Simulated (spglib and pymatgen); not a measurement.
## Sr3V2O7 structure problem

A powder of Sr₃V₂O₇ is tetragonal.

Simulated powder pattern, Cu Kα, λ = 1.54184 Å (kinematic, ideal powder, no thermal factors, no anomalous dispersion; the 18 strongest lines at most, above 1 %, up to 2θ = 90°):

```tsv
2θ (°)	I/Imax (%)
23.53	4.8
26.50	5.8
32.14	100
32.91	66
39.04	6.4
42.74	28
44.91	16
47.24	43
56.79	15
58.28	36
67.22	17
69.02	12
75.00	4.8
78.18	7.8
78.61	10
84.70	11
85.62	4.9
86.21	8.2
```

Assign Miller indices and find the cell.

Centring I, a = b = 3.8485 Å, c = 20.1819 Å, α = β = γ = 90.00°. Lines: 23.53° (101), 26.50° (006), 32.14° (105), 32.91° (110), 39.04° (107), 42.74° (116), 44.91° (0 0 10), 47.24° (200), 56.79° (1 1 10), 58.28° (215), 67.22° (2 0 10), 69.02° (220), 75.00° (2 0 12), 78.18° (305), 78.61° (310), 84.70° (316)+(1 1 16), 85.62° (1 0 17), 86.21° (2 2 10). The structure behind the pattern has space group I4/mmm (No. 139); the lines alone need not fix it.

Coordinates from mp-22391 of the Materials Project (computed, not measured). By spglib and pymatgen, symprec 0.01 Å.
